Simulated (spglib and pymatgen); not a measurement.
Simulated powder pattern, Cu Kα, λ = 1.54184 Å (kinematic, ideal powder, no thermal factors, no anomalous dispersion; the 14 strongest lines at most, above 1 %, up to 2θ = 90°):

```json
[
 {"2θ (°)": "7.43", "I/Imax (%)": "27"},
 {"2θ (°)": "12.90", "I/Imax (%)": "35"},
 {"2θ (°)": "27.04", "I/Imax (%)": "98"},
 {"2θ (°)": "30.58", "I/Imax (%)": "100"},
 {"2θ (°)": "32.42", "I/Imax (%)": "77"},
 {"2θ (°)": "32.83", "I/Imax (%)": "24"},
 {"2θ (°)": "35.02", "I/Imax (%)": "48"},
 {"2θ (°)": "35.85", "I/Imax (%)": "43"},
 {"2θ (°)": "46.81", "I/Imax (%)": "28"},
 {"2θ (°)": "47.22", "I/Imax (%)": "32"},
 {"2θ (°)": "47.77", "I/Imax (%)": "48"},
 {"2θ (°)": "53.71", "I/Imax (%)": "43"},
 {"2θ (°)": "55.26", "I/Imax (%)": "28"},
 {"2θ (°)": "69.43", "I/Imax (%)": "31"}
]
```

**Question.** Which structure gives this pattern?
A) Sm2SiSeO4, Pbcm (No. 57), a = 6.1814 Å, b = 7.1479 Å, c = 11.0245 Å, α = β = γ = 90.00°
B) Sm2SeOF2, P6₃/m (No. 176), a = b = 13.7302 Å, c = 3.8498 Å, α = β = 90.00°, γ = 120.00°
C) Sm3Ti3(SeO4)2, P2₁/m (No. 11), a = 9.8187 Å, b = 3.8777 Å, c = 13.4259 Å, α = γ = 90.00°, β = 111.15°
D) Ho2SeOF2, P6₃/m (No. 176), a = b = 13.3802 Å, c = 3.7327 Å, α = β = 90.00°, γ = 120.00°

**Answer.** B, Sm2SeOF2, P6₃/m (No. 176), a = b = 13.7302 Å, c = 3.8498 Å, α = β = 90.00°, γ = 120.00°

Other candidates: Sm3Ti3(SeO4)2, DFT-relaxed, Materials Project mp-18082; Sm2SiSeO4, DFT-relaxed, Materials Project mp-18610; Ho2SeOF2, DFT-relaxed, Materials Project mp-1195358.

Coordinates from mp-1194932 of the Materials Project (computed, not measured). Analysis: spglib and pymatgen, 0.01 Å.
